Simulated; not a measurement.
C$_{2}$H$_{10}$AsNO$_{2}$Si (SMILES CN(C)[Si](O)(O)[AsH2]), singlet, at a GFN2-xTB geometry; the program with CASSCF(4,4)/STO-3G.

Input for the program:
Input for the program:
```yaml
crystal:
  periodic: [false, false, false]
  atoms:
    - {symbol: C, position_ang: [-1.98015962, 1.20303375, -0.66363612]}
    - {symbol: N, position_ang: [-1.63344055, 0.16664709, 0.27216177]}
    - {symbol: C, position_ang: [-2.79114451, -0.52175733, 0.78652627]}
    - {symbol: Si, position_ang: [-0.08184149, -0.60308137, 0.23781181]}
    - {symbol: O, position_ang: [0.10448094, -1.84609857, -0.80568083]}
    - {symbol: O, position_ang: [0.09307860, -1.31963841, 1.70547636]}
    - {symbol: As, position_ang: [1.55903885, 0.83672608, -0.48910058]}
    - {symbol: H, position_ang: [-1.07284775, 1.70184990, -1.01189599]}
    - {symbol: H, position_ang: [-2.51424570, 0.80352353, -1.53544024]}
    - {symbol: H, position_ang: [-2.62239623, 1.94556247, -0.18007620]}
    - {symbol: H, position_ang: [-3.45409380, 0.18692782, 1.29232217]}
    - {symbol: H, position_ang: [-3.36004703, -1.01089030, -0.01426302]}
    - {symbol: H, position_ang: [-2.47505122, -1.27925852, 1.49840678]}
    - {symbol: H, position_ang: [-0.20463282, -2.71720417, -0.56560100]}
    - {symbol: H, position_ang: [0.02236398, -0.77523588, 2.48433130]}
    - {symbol: H, position_ang: [1.28265048, 1.84971656, 0.59469207]}
    - {symbol: H, position_ang: [2.57723111, 0.19789483, 0.40764000]}
basis:
  gaussian:
    orbitals: STO-3G
hamiltonian:
  xc: hf
magnetization: {spin_polarized: false}
correlation: {active_space: {window: {electrons: 4, orbitals: 4}}}
```

Output, abridged:

```
Functional definition: HF
778 factors; integrals over basis functions are off by at most 3.3e-5 eV
mean field evaluation 1: about -75562.9727 eV, gradient 3.0e1 eV
mean field evaluation 2: about -75563.2483 eV, gradient 3.0e1 eV
mean field evaluation 4: about -75566.5213 eV, gradient 1.4e0 eV
mean field evaluation 8: about -75566.5305 eV, gradient 2.4e-5 eV
mean field -75566.53053045 eV, -2777.0187761602 hartree, gradient 2.2e-6 eV, S^2 0.000000; 0 other end points of the search recorded, 0 dependent functions left out
reference -75566.53053045 eV, -2777.0187761602 hartree; 46, 46 occupied and 16, 16 virtual orbitals, 778 factors
state -75567.15077488 eV, -2777.0415697225 hartree
Total energy: -75567.15077488 eV, -2777.0415697225 hartree
```
